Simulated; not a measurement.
**Ga(1−x)In(x)P (zinc blende start): ordered cells across the composition range**

Aim: how do volume, mixing energy and zone-centre response change with x in Ga(1−x)In(x)P (zinc blende start)?

Program: an electronic-structure code. Level of theory: DFT LDA, scalar-relativistic, plane waves, PAW; PAW set soft_1. Results are calculated unless marked as measured.

Most raw output is cut from this account.

In doubt: the program warns that the response may not be converged on this k-mesh (step 7), which bears on the force constants and all frequencies.

## (1) Starting point

The structure is cubic, space group F-43m (No. 216). Conventional cell: a = 5.450 Å, b = 5.450 Å, c = 5.450 Å, α = 90.00°, β = 90.00°, γ = 90.00°. P has 4 Ga at 2.36 Å nearest. Nearest to Ga lie 4 P at 2.36 Å. Farther neighbours are not listed.

## (2) First relaxation: x = 0

The cell for x = 0 and its atoms are relaxed from a typed start.

The input, input.yaml:

```yaml
crystal:
  lattice:
    - [5.45, 0.0, 0.0]
    - [0.0, 5.45, 0.0]
    - [0.0, 0.0, 5.45]
  atoms:
    - { symbol: P, position: [0.25, 0.25, 0.25] }
    - { symbol: P, position: [0.75, 0.75, 0.25] }
    - { symbol: P, position: [0.75, 0.25, 0.75] }
    - { symbol: P, position: [0.25, 0.75, 0.75] }
    - { symbol: Ga, position: [0.0, 0.0, 0.0] }
    - { symbol: Ga, position: [0.5, 0.5, 0.0] }
    - { symbol: Ga, position: [0.5, 0.0, 0.5] }
    - { symbol: Ga, position: [0.0, 0.5, 0.5] }
kpoints:
  mp_grid: { grid: [6, 6, 6] }
hamiltonian:
  xc: lda
  pseudopotentials: { kind: paw, paw: { folder: soft_1 }, xc_functional: pbe }
scf:
  occupations: { method: gaussian, width: 0.02 }
output:
  forces: true
  stress: true
  eigenvalues: true
relax:
  adjacent_minimum: "off"
  f_tol: 0.004
  max_steps: 80
  cell: { stress_tol: 0.04 }
```

Launch:

```bash
dft run input.yaml --threads 4 --pin off --max-ram 16384MiB --backend cpu --events-out ev --progress --plain --runs-dir out
```

Run time: 22 s. Hardware: 4 threads of Arm Neoverse V1, shared host; peak memory 0.52 GiB.

The steps of the relaxation:

```csv
step,energy less that of the first step (eV),largest force component (eV/Å),pressure (GPa),volume (Å³)
1,0.0000,0.0000,-2.72,161.88
2,-0.0423,0.0000,-0.75,158.06
3,-0.0457,0.0000,0.05,156.64
4,-0.0457,0.0000,0.00,156.72
5*,-0.0451,0.0000,0.00,156.72
```

Relaxation steps marked * repeat the geometry before them on a plane-wave basis chosen anew for their cell, so energy and pressure can jump there.

Forces are held to the 96 operations that the run works with; a distortion that breaks them can't arise in this run.

```csv
"conventional cell, symmetrised",before,after,change
a (Å),5.450,5.391,-1.1 %
b (Å),5.450,5.391,-1.1 %
c (Å),5.450,5.391,-1.1 %
volume (Å³/atom),20.23,19.59,-3.2 %
```

Numbers from this step:

```
pressure          : -0.001416 GPa
gap on the k-mesh : 1.387 eV
volume per atom   : 19.59 Å³
```

The relaxation ends at 19.59 Å³/atom.

## (3) A member of the series: x = 0

The relaxation for x = 0 is finished with tight tolerances.

input.yaml, the sections that differ from step 2:

```yaml
crystal:
  lattice:
    - [5.3914712536, 0.0, 0.0]
    - [0.0, 5.3914712536, 0.0]
    - [0.0, 0.0, 5.3914712536]
  atoms:
    - { symbol: P, position: [0.25, 0.25, 0.25] }
    - { symbol: P, position: [0.75, 0.75, 0.25] }
    - { symbol: P, position: [0.75, 0.25, 0.75] }
    - { symbol: P, position: [0.25, 0.75, 0.75] }
    - { symbol: Ga, position: [0.0, 0.0, 0.0] }
    - { symbol: Ga, position: [0.5, 0.5, 0.0] }
    - { symbol: Ga, position: [0.5, 0.0, 0.5] }
    - { symbol: Ga, position: [0.0, 0.5, 0.5] }
scf:
  occupations: { method: fixed }
relax:
  adjacent_minimum: "off"
  f_tol: 0.001
  max_steps: 60
  cell: { stress_tol: 0.01 }
# kpoints, hamiltonian, output: as in step 2
```

Wall time 8.8 s (4 threads); peak memory 0.48 GiB; 34 s of CPU time.

Little changed from the start: no atom moved by 0.005 Å and no cell edge by 0.1 %.

The forces vanish by symmetry.

## (4) Zone-centre modes of the member: x = 0

The zone-centre modes follow for x = 0, with the response to a field. This cell is a multiple of the primitive cell of the parent lattice, whose zone-edge modes fold onto its centre.

Edit input.yaml of step 3 so:

```diff
@@ -22,9 +22,6 @@
 output:
-  forces: true
-  stress: true
   eigenvalues: true
-relax:
-  adjacent_minimum: "off"
-  f_tol: 0.001
-  max_steps: 60
-  cell: { stress_tol: 0.01 }
+phonons:
+  method: dfpt
+  dielectric: true
+  rigid_motions: translations
```

It took 1.7 min on 4 threads; peak memory 2.2 GiB.

Numbers from this step:

```
sum-rule residual before enforcement                            : 5.89e-5 eV/Å²
miss of the charge sum rule                                     : 0.003804 e
estimated error of the dielectric tensor                        : 0.03467
estimated error of the Born charges                             : 0.01718 e
mean high-frequency dielectric constant                         : 10.64
largest Born charge (third of the trace)                        : -2.049 e
mean static dielectric constant                                 : 12.49
top of the zone-centre spectrum with the field                  : 395.3 cm⁻¹
highest mode at the zone centre of this cell (no LO-TO term)    : 367.1 cm⁻¹
lowest mode at the zone centre of this cell, translations apart : 101.5 cm⁻¹
```

Without the LO-TO term. Patterns of degenerate modes are one choice out of their space. The modes at Γ (shares of kinetic energy by element, %):

```csv
mode,frequency (cm⁻¹),P %,Ga %
1,0.0,31,69
2,0.0,31,69
3,0.0,31,69
4,101.5,21,79
5,101.5,21,79
6,101.5,21,79
7,101.5,21,79
8,101.5,21,79
9,101.5,21,79
10,251.1,0,100
11,251.1,0,100
12,251.1,0,100
13,362.5,79,21
14,362.5,79,21
15,362.5,79,21
16,362.5,79,21
17,362.5,79,21
18,362.5,79,21
19,365.0,69,31
20,365.0,69,31
21,365.0,69,31
22,367.1,100,0
23,367.1,100,0
24,367.1,100,0
```

Displacements in mode 9 (101.5 cm⁻¹), the largest set to 1:
```
P1   0.77  0.07 -0.06
P2   0.63  0.99  0.06
P3  -0.63 -0.07 -0.19
P4  -0.77 -0.99  0.19
Ga5  0.52  1.00 -0.50
Ga6  0.85  0.82  0.50
Ga7 -0.85 -1.00  0.69
Ga8 -0.52 -0.82 -0.69
```

Displacements in mode 22 (367.1 cm⁻¹), the largest set to 1:
```
P1   0.15  0.34 -1.00
P2  -0.15 -0.34 -1.00
P3  -0.15  0.34  1.00
P4   0.15 -0.34  1.00
Ga5  0.00  0.00  0.00
Ga6  0.00  0.00  0.00
Ga7  0.00  0.00  0.00
Ga8  0.00  0.00  0.00
```

Levels of the cell without the LO-TO term. Infrared lines, with heights relative to the strongest:

```csv
position (cm⁻¹),relative intensity
102,0.0
251,0.0
362,0.0
365,100
367,0.0
```

Without the field, and with the three translations set apart, the lowest mode of the cell is real, 102 cm⁻¹, and the highest lies at 367.1 cm⁻¹.

The log warns of the k mesh: “the force constants stand on the 6×6×6 k-mesh, whose period is 10.40 times the interband length at k = (0.0000, 0.0000, 0.0000), direct gap 1.432 eV, under 14: take them and everything formed from them as unconverged”. So the frequencies of this run count as unconverged too.

## (5) First relaxation: x = 1

The cell for x = 1 and its atoms are relaxed from a typed start.

System of this step: InP. Symmetry: F-43m, No. 216, cubic system. Conventional cell: a = 5.870 Å, b = 5.870 Å, c = 5.870 Å, α = 90.00°, β = 90.00°, γ = 90.00°. Nearest to P lie 4 In at 2.54 Å. Nearest to In lie 4 P at 2.54 Å. Farther neighbours are not listed.

The input, input.yaml:

```yaml
crystal:
  lattice:
    - [5.87, 0.0, 0.0]
    - [0.0, 5.87, 0.0]
    - [0.0, 0.0, 5.87]
  atoms:
    - { symbol: P, position: [0.25, 0.25, 0.25] }
    - { symbol: P, position: [0.75, 0.75, 0.25] }
    - { symbol: P, position: [0.75, 0.25, 0.75] }
    - { symbol: P, position: [0.25, 0.75, 0.75] }
    - { symbol: In, position: [0.0, 0.0, 0.0] }
    - { symbol: In, position: [0.5, 0.5, 0.0] }
    - { symbol: In, position: [0.5, 0.0, 0.5] }
    - { symbol: In, position: [0.0, 0.5, 0.5] }
kpoints:
  mp_grid: { grid: [6, 6, 6] }
hamiltonian:
  xc: lda
  pseudopotentials: { kind: paw, paw: { folder: soft_1 }, xc_functional: pbe }
scf:
  occupations: { method: gaussian, width: 0.02 }
output:
  forces: true
  stress: true
  eigenvalues: true
relax:
  adjacent_minimum: "off"
  f_tol: 0.004
  max_steps: 80
  cell: { stress_tol: 0.04 }
```

The job ended after 17 s (4 threads; peak memory 0.51 GiB).

Relaxation path:

```csv
step,energy less that of the first step (eV),largest force component (eV/Å),pressure (GPa),volume (Å³)
1,0.0000,0.0000,-1.50,202.26
2,-0.0201,0.0000,0.44,196.62
3,-0.0216,0.0000,-0.02,197.88
4*,-0.0212,0.0000,-0.02,197.88
```

Relaxation steps marked * repeat the geometry before them on a plane-wave basis chosen anew for their cell, so energy and pressure can jump there.

Forces are held to the 96 operations that the run works with; a distortion that breaks them can't arise in this run.

```csv
"conventional cell, symmetrised",before,after,change
a (Å),5.870,5.827,-0.7 %
b (Å),5.870,5.827,-0.7 %
c (Å),5.870,5.827,-0.7 %
volume (Å³/atom),25.28,24.74,-2.2 %
```

Final coordinates:

```cif
data_structure
_symmetry_space_group_name_H-M 'P 1'
_symmetry_Int_Tables_number 1
_cell_length_a 5.8273
_cell_length_b 5.8273
_cell_length_c 5.8273
_cell_angle_alpha 90.000
_cell_angle_beta 90.000
_cell_angle_gamma 90.000
_cell_volume 197.88
loop_
_atom_site_label
_atom_site_type_symbol
_atom_site_fract_x
_atom_site_fract_y
_atom_site_fract_z
_atom_site_occupancy
P1 P 0.25000 0.25000 0.25000 1
P2 P 0.75000 0.75000 0.25000 1
P3 P 0.75000 0.25000 0.75000 1
P4 P 0.25000 0.75000 0.75000 1
In5 In 0.00000 0.00000 0.00000 1
In6 In 0.50000 0.50000 0.00000 1
In7 In 0.50000 0.00000 0.50000 1
In8 In 0.00000 0.50000 0.50000 1
```

The relaxation ends at 24.74 Å³/atom.

## (6) A member of the series: x = 1

The relaxation for x = 1 is finished with tight tolerances.

input.yaml, the sections that differ from step 5:

```yaml
crystal:
  lattice:
    - [5.8273262894, 0.0, 0.0]
    - [0.0, 5.8273262894, 0.0]
    - [0.0, 0.0, 5.8273262894]
  atoms:
    - { symbol: P, position: [0.25, 0.25, 0.25] }
    - { symbol: P, position: [0.75, 0.75, 0.25] }
    - { symbol: P, position: [0.75, 0.25, 0.75] }
    - { symbol: P, position: [0.25, 0.75, 0.75] }
    - { symbol: In, position: [0.0, 0.0, 0.0] }
    - { symbol: In, position: [0.5, 0.5, 0.0] }
    - { symbol: In, position: [0.5, 0.0, 0.5] }
    - { symbol: In, position: [0.0, 0.5, 0.5] }
scf:
  occupations: { method: fixed }
relax:
  adjacent_minimum: "off"
  f_tol: 0.001
  max_steps: 60
  cell: { stress_tol: 0.01 }
# kpoints, hamiltonian, output: as in step 5
```

Wall time 13 s (4 threads); peak memory 0.5 GiB; 51 s of CPU time.

Little changed from the start: no atom moved by 0.005 Å and no cell edge by 0.1 %.

The forces vanish by symmetry.

## (7) Modes of this member: x = 1

The zone-centre modes follow for x = 1, with the response to a field. This cell is a multiple of the primitive cell of the parent lattice, whose zone-edge modes fold onto its centre.

input.yaml, the sections that differ from step 6:

```yaml
crystal:
  lattice:
    - [5.8266610232, 0.0, 0.0]
    - [0.0, 5.8266610232, 0.0]
    - [0.0, 0.0, 5.8266610232]
  atoms:
    - { symbol: P, position: [0.25, 0.25, 0.25] }
    - { symbol: P, position: [0.75, 0.75, 0.25] }
    - { symbol: P, position: [0.75, 0.25, 0.75] }
    - { symbol: P, position: [0.25, 0.75, 0.75] }
    - { symbol: In, position: [0.0, 0.0, 0.0] }
    - { symbol: In, position: [0.5, 0.5, 0.0] }
    - { symbol: In, position: [0.5, 0.0, 0.5] }
    - { symbol: In, position: [0.0, 0.5, 0.5] }
output:
  eigenvalues: true
phonons:
  method: dfpt
  dielectric: true
  rigid_motions: translations
# kpoints, hamiltonian, scf: as in step 6
# relax: removed
```

The job ended after 1.9 min (4 threads; peak memory 2.5 GiB).

Without the LO-TO term. Patterns of degenerate modes are one choice out of their space. Modes at Γ, with each element's share of the kinetic energy:

```csv
mode,frequency (cm⁻¹),P %,In %
1,0.0,21,79
2,0.0,21,79
3,0.0,21,79
4,65.5,14,86
5,65.5,14,86
6,65.5,14,86
7,65.5,14,86
8,65.5,14,86
9,65.5,14,86
10,178.1,0,100
11,178.1,0,100
12,178.1,0,100
13,303.7,79,21
14,303.7,79,21
15,303.7,79,21
16,320.2,86,14
17,320.2,86,14
18,320.2,86,14
19,320.2,86,14
20,320.2,86,14
21,320.2,86,14
22,324.8,100,0
23,324.8,100,0
24,324.8,100,0
```

Displacements in mode 5 (65.5 cm⁻¹), the largest set to 1:
```
P1  -0.08 -0.17 -0.26
P2   0.85  0.44  0.26
P3  -0.85  0.17  0.09
P4   0.08 -0.44 -0.09
In5  0.07  0.28 -1.00
In6  0.29  0.72  1.00
In7 -0.29 -0.28 -0.21
In8 -0.07 -0.72  0.21
```

Displacements in mode 18 (320.2 cm⁻¹), the largest set to 1:
```
P1  -0.04  0.37 -1.00
P2   0.17  0.01  1.00
P3  -0.17 -0.37  0.63
P4   0.04 -0.01 -0.63
In5  0.00  0.15 -0.02
In6 -0.08 -0.18  0.02
In7  0.08 -0.15  0.06
In8  0.00  0.18 -0.06
```

Levels of the cell without the LO-TO term. Infrared lines, with heights relative to the strongest:

```csv
position (cm⁻¹),relative intensity
66,0.0
178,0.0
304,100
320,0.0
325,0.0
```

Without the field, and with the three translations set apart, the lowest mode of the cell is real, 65.5 cm⁻¹, and the highest lies at 324.8 cm⁻¹.

The log warns of the k mesh: “the force constants stand on the 6×6×6 k-mesh, whose period is 7.75 times the interband length at k = (0.0000, 0.0000, 0.0000), direct gap 0.576 eV, under 14: take them and everything formed from them as unconverged”. So the frequencies of this run count as unconverged too.

## (8) First relaxation: x = 0.5

The cell for x = 0.5 and its atoms are relaxed from a typed start.

System of this step: InGaP2. Symmetry: P-4m2, No. 115, tetragonal system. Conventional cell: a = 4.002 Å, b = 4.002 Å, c = 5.660 Å, α = 90.00°, β = 90.00°, γ = 90.00°. P has 2 In at 2.45 Å and 2 Ga at 2.45 Å nearest. Nearest to Ga lie 4 P at 2.45 Å. In has 4 P at 2.45 Å nearest. Farther neighbours are not listed.

The input, input.yaml:

```yaml
crystal:
  lattice:
    - [5.66, 0.0, 0.0]
    - [0.0, 5.66, 0.0]
    - [0.0, 0.0, 5.66]
  atoms:
    - { symbol: P, position: [0.25, 0.25, 0.25] }
    - { symbol: P, position: [0.75, 0.75, 0.25] }
    - { symbol: P, position: [0.75, 0.25, 0.75] }
    - { symbol: P, position: [0.25, 0.75, 0.75] }
    - { symbol: Ga, position: [0.5, 0.0, 0.5] }
    - { symbol: Ga, position: [0.0, 0.5, 0.5] }
    - { symbol: In, position: [0.0, 0.0, 0.0] }
    - { symbol: In, position: [0.5, 0.5, 0.0] }
kpoints:
  mp_grid: { grid: [6, 6, 6] }
hamiltonian:
  xc: lda
  pseudopotentials: { kind: paw, paw: { folder: soft_1 }, xc_functional: pbe }
scf:
  occupations: { method: gaussian, width: 0.02 }
output:
  forces: true
  stress: true
  eigenvalues: true
relax:
  adjacent_minimum: "off"
  f_tol: 0.004
  max_steps: 80
  cell: { stress_tol: 0.04 }
```

Elapsed: 53 s, on 4 threads; peak memory 0.57 GiB; 3.5 min of CPU time.

Step by step:

```csv
step,energy less that of the first step (eV),largest force component (eV/Å),pressure (GPa),volume (Å³)
1,0.0000,1.5046,-0.99,181.32
2,-0.3743,0.1104,-1.14,179.04
3,-0.3881,0.0369,-0.12,176.71
4,-0.3885,0.0046,0.01,176.45
5,-0.3885,0.0028,0.00,176.46
6*,-0.3880,0.0028,0.00,176.46
```

Relaxation steps marked * repeat the geometry before them on a plane-wave basis chosen anew for their cell, so energy and pressure can jump there.

Forces are held to the 16 operations that the run works with; a distortion that breaks them can't arise in this run.

```csv
cell as run,before,after,change
a (Å),5.660,5.592,-1.2 %
b (Å),5.660,5.592,-1.2 %
c (Å),5.660,5.644,-0.3 %
volume (Å³/atom),22.67,22.06,-2.7 %
```

The atoms that moved most (Å, as changes of fractional coordinates times the final cell):

```csv
atom,dx,dy,dz,length
P1,0.000,0.000,0.120,0.120
P2,0.000,0.000,0.120,0.120
P3,0.000,0.000,-0.120,0.120
P4,0.000,0.000,-0.120,0.120
```

The relaxation ends at 22.06 Å³/atom.

[end of part 1 of 2]

[Logs are printed without paths, hosts, clocks, repeated set-up lines and the standing remarks that a program may print on its own settings, such as how far it seeks lower states.]

[Hosts, paths, dates, database ids (printed as entryN), source tags and the programs' standing remarks are cut or masked in the printed files.]
